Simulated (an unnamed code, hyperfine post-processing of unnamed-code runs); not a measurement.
# Reading the 7Li spectrum of LiMnSbO4

Calculated values: DFT, PBEsol+U, plane-wave PAW, default files (PAW set soft_2), collinear spin, scalar-relativistic (unnamed code), contact and point-dipole shifts scaled to 320 K with Θ = 0 K (a pure Curie law); spin-only moments, above the ordering temperature.

```cif
data_structure
_symmetry_space_group_name_H-M 'P 1'
_symmetry_Int_Tables_number 1
_cell_length_a 6.3275
_cell_length_b 6.3275
_cell_length_c 6.3275
_cell_angle_alpha 120.882
_cell_angle_beta 120.581
_cell_angle_gamma 88.738
_cell_volume 177.11
loop_
_atom_site_label
_atom_site_type_symbol
_atom_site_fract_x
_atom_site_fract_y
_atom_site_fract_z
_atom_site_occupancy
Sb1 Sb 0.00000 0.50000 0.00000 1
Sb2 Sb 0.00000 0.00000 0.50000 1
Mn3 Mn 0.50000 0.00000 0.50000 1
Mn4 Mn 0.00000 0.00000 0.00000 1
O5 O 0.78363 0.27068 0.98705 1
O6 O 0.78363 0.79658 0.51295 1
O7 O 0.21637 0.72932 0.01295 1
O8 O 0.21637 0.20342 0.48705 1
O9 O 0.21738 0.25021 0.96717 1
O10 O 0.78303 0.25021 0.53283 1
O11 O 0.21697 0.74979 0.46717 1
O12 O 0.78262 0.74979 0.03283 1
Li13 Li 0.65853 0.40853 0.25000 1
Li14 Li 0.34147 0.59147 0.75000 1
```

7Li MAS at 4.7 T (77.8 MHz), 30 kHz, 320 K; contact and dipolar shift alone, no orbital or quadrupolar part; lines under 1.5 % of the strongest are left out. Lines of the NMR spectrum (strongest = 100):

| position (ppm) | intensity |
| --- | --- |
| -858.9 | 5.6 |
| -473.2 | 34 |
| -87.5 | 100 |
| 298.2 | 54 |
| 683.9 | 28 |
| 1069.6 | 43 |
| 1455.4 | 16 |
| 1841.1 | 5.6 |

Q: Find the isotropic shifts among the lines and assign them to the Li sites.

Sidebands are spaced by 386 ppm (the spinning rate over the resonance of 77.8 MHz). An isotropic line need not be the tallest: it is the area-weighted centre of its own family of sidebands, and the one that stays put when the rate is changed. Isotropic shifts: 298 ppm for atom 13 and the 1 atom equivalent to it (6 Mn through links of 119 to 124° (6)), reduced anisotropy 1405 ppm.

Wall times in the study that this comes from, which may hold more runs than are used here (unnamed code, LiMnSbO4, 14 atoms), all on 4 threads of Arm Neoverse V2, shared host:

| run | level | k-mesh | cutoff | runs | wall time |
| --- | --- | --- | --- | --- | --- |
| relaxation of atoms and fields at the nuclei | PBEsol+U, spin-polarised | 5×5×5 | 420 eV | 1 | 38 s |
| SCF and fields at the nuclei | PBEsol+U, spin-polarised | 5×5×5 | 420 eV | 3 | 16 to 25 s each |
| SCF and fields at the nuclei | r2SCAN+U, spin-polarised | 5×5×5 | 500 eV | 1 | 35 s |
| SCF and fields at the nuclei (altered settings) | PBEsol+U+D4, spin-polarised | 3×3×3 | 420 eV | 1 | 22 s |
| SCF and fields at the nuclei (altered settings) | PBEsol+U, spin-polarised | 5×5×5 | 420 eV | 1 | 15 s |

[Logs are printed without paths, hosts, clocks, repeated set-up lines and the standing remarks that a program may print on its own settings, such as how far it seeks lower states.]

[Hosts, paths, dates, database ids (printed as entryN), source tags and the programs' standing remarks are cut or masked in the printed files.]
